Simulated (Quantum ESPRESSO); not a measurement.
Se in ZnS: quadrupolar couplings

Host, cell and atoms relaxed with PBE and no dispersion term (field gradients by a PBE PAW density (pw.x of a modified build of Quantum ESPRESSO, JTH datasets) with the all-electron reconstruction of Petrilli and co-workers, 20 Ha, k-mesh 7×7×4 through Γ):

| site | site symmetry | Vzz (a.u.) | η_Q | ∣C_Q∣ (MHz) |
|---|---|---|---|---|
| Zn (atoms 1, 2) | 3m | under 0.02 | – | under 0.70 (⁶⁷Zn) |
| S (atoms 3, 4) | 3m | 0.027 | 0.00 | 0.43 (³³S) |

Its cell: a = b = 3.8407 Å, c = 6.2967 Å, α = β = 90.00°, γ = 120.00°.

Changed cell (atom 3 is the new one; 20 Ha, k-mesh 7×7×4 through Γ):

```
Zn2SSe
1.0
    3.94042     0.00000     0.00000
   -1.97021     3.41250     0.00000
    0.00000     0.00000     6.47014
Zn Se S
2 1 1
Direct
  0.33333   0.66667   0.98899
  0.66667   0.33333   0.51239
  0.33333   0.66667   0.37267
  0.66667   0.33333   0.87594
```
The cell was made here from a computed Materials Project entry: one of 2 S replaced by Se, cell and atoms relaxed (PBE without dispersion, pw.x of Quantum ESPRESSO, symmetry kept). The parent is ZnS in P6₃mc. The swapped cell is a model, not a known phase. Stability against distortions was not tested.

Quadrupole moments taken as inputs (sizes, barn, from the tables of PySCF and pymatgen): ⁶⁷Zn 0.15, ³³S 0.0678.

Principal values are ordered |Vxx| ≤ |Vyy| ≤ |Vzz|, η = (Vxx − Vyy)/Vzz, and C_Q = eQVzz/h is given by its size. Cores are frozen. Against all-electron runs on small test molecules, this scheme's |Vzz| missed by +4 % on Zn, −3 % on S. Se had no test against all-electron runs.

Question: What do the sites of the changed cell show?

Answer: 
```tsv
site	distance to atom 3 (Å)	Vzz (a.u.)	η_Q	∣C_Q∣ (MHz)
Zn1 (atom 1)	2.48	0.042	0.00	1.49
Zn2 (atom 2)	2.45	-0.055	0.00	1.93
Se (atom 3)	–	0.361	0.00	–
S (atom 4)	3.94	-0.085	0.00	1.35
```
The swap repeats in every cell, so this is an ordered compound and not a dilute impurity.
